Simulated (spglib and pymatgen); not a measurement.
This cell was written in a non-standard basis with a shifted origin.

```xyz
5
Lattice="-2.1573 -12.0659 -20.1126 -1.8308 -6.9930 -9.3997 -2.7649 0.1703 0.0037" Properties=species:S:1:pos:R:3 pbc="T T T"
Ag    -1.8409    -9.3263   -15.2832
Pt    -3.1809    -8.6056   -12.8428
Pt    -4.8497   -12.9913   -21.1665
Pt    -2.9391    -4.8037    -7.0070
Pt    -3.4276   -12.4839   -18.7959
```

Question: Find the space group, the conventional cell and the occupied Wyckoff positions.

Answer: Trigonal, point group -3m, Pearson symbol hR5; the primitive cell holds 5 atoms. Sites, in one of the equivalent choices of origin:

Space group R-3m, hexagonal axes (No. 166); a = b = 2.770 Å, c = 35.248 Å, α = β = 90.00°, γ = 120.00°

| atom | site | symmetry | x | y | z |
|---|---|---|---|---|---|
| Ag | 3a | -3m | 0.0000 | 0.0000 | 0.0000 |
| Pt | 6c | 3m | 0.0000 | 0.0000 | 0.4011 |
| Pt | 6c | 3m | 0.0000 | 0.0000 | 0.1995 |

Coordinates from mp-1229032 of the Materials Project (computed, not measured). Analysis: spglib and pymatgen, 0.01 Å.
